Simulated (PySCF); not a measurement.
Gas-phase reaction: 3 In(CH₃)₃ + 3 CH₃CN + CH₄ = 3 In(CH₃)₂NH₂ + 2 C₅H₈ (cyclic)

Computed with PySCF and rigid-rotor harmonic-oscillator thermochemistry at 1 bar. † marks an energy on the PBE0/def2-TZVP geometry and frequencies. MP2 and CCSD(T) freeze the core. All species are closed-shell singlets. In: scalar-relativistic def2 core potential, no spin-orbit coupling. In(CH₃)₂NH₂: computed as isolated molecules; such fragments, hydroxides, amides, oligomers or adducts are transient or little studied in the gas. MP2 isn't extrapolated to the basis-set limit. CCSD(T) isn't extrapolated to the basis-set limit.

HF/def2-TZVP† gives ΔH°(298 K) = -17 kJ.

Q: What do ωB97M-V/def2-TZVP†, MP2/def2-SVP†, CCSD(T)/def2-SVP† give?

A: ωB97M-V/def2-TZVP†: -129 kJ; MP2/def2-SVP†: -81 kJ; CCSD(T)/def2-SVP†: -82 kJ. For scale, ΔH°(298 K) is -17 kJ at this level, -129 kJ at ωB97M-V/def2-TZVP†, and runs from -317 to -6 kJ over the 15 levels computed.
